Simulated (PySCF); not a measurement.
Gas-phase reaction: SnF4 + H2 + SnH2 = 2 SnH2F2

Method: PySCF energies (xtb for GFN2) plus ideal-gas RRHO corrections (1 bar). † marks an energy on the PBE0/def2-TZVP geometry and frequencies; other levels use their own. CCSD(T) freezes the core. All species are closed-shell singlets. Sn: scalar-relativistic def2 core potential, no spin-orbit coupling. SnH2, SnH2F2: computed as isolated molecules; such fragments, hydroxides, amides, oligomers or adducts are transient or little studied in the gas. CCSD(T) isn't extrapolated to the basis-set limit.

GFN2-xTB gives ΔH°(298 K) = -79 kJ.

Question: What do PBE0/def2-SVP†, ωB97X-V/def2-TZVP†, CCSD(T)/def2-SVP† give?

Answer: PBE0/def2-SVP†: -144 kJ; ωB97X-V/def2-TZVP†: -143 kJ; CCSD(T)/def2-SVP†: -126 kJ. For scale, ΔH°(298 K) is -79 kJ at this level, -133 kJ at ωB97M-V/def2-TZVP†, and runs from -165 to -79 kJ over the 18 levels computed († marks an energy on the PBE0/def2-TZVP geometry).
